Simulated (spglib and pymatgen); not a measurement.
The cell below is in an arbitrary setting: basis, origin, orientation and order of atoms are not standard.

```cif
data_Hg6
_chemical_formula_sum 'Hg6'
_space_group_name_H-M_alt 'P 1'
_space_group_IT_number 1
_cell_length_a 8.33997
_cell_length_b 3.58877
_cell_length_c 5.69496
_cell_angle_alpha 88.307
_cell_angle_beta 88.916
_cell_angle_gamma 76.849
loop_
_space_group_symop_operation_xyz
  'x, y, z'
loop_
_atom_site_label
_atom_site_type_symbol
_atom_site_fract_x
_atom_site_fract_y
_atom_site_fract_z
_atom_site_occupancy
Hg1 Hg 0.43162 0.24881 0.27104 1
Hg2 Hg 0.09636 0.42032 0.69337 1
Hg3 Hg 0.76688 0.57729 0.34872 1
Hg4 Hg 0.09636 0.92032 0.19337 1
Hg5 Hg 0.76688 0.07729 0.84872 1
Hg6 Hg 0.43162 0.74881 0.77104 1
```

### Question
Determine the space group and list the independent atoms.

### Answer
Triclinic, point group -1, Pearson symbol aP3; the primitive cell holds 3 atoms. Sites, in one of the equivalent choices of origin:

Space group P-1 (No. 2); a = 3.3206 Å, b = 3.4103 Å, c = 8.2955 Å, α = 95.86°, β = 96.63°, γ = 115.57°

```csv
atom,site,symmetry,x,y,z
Hg,2i,1,0.4139,0.2586,0.6647
Hg,1a,-1,0.0000,0.0000,0.0000
```

Coordinates from mp-569360 of the Materials Project (computed, not measured). Worked out with spglib and pymatgen to 0.01 Å.
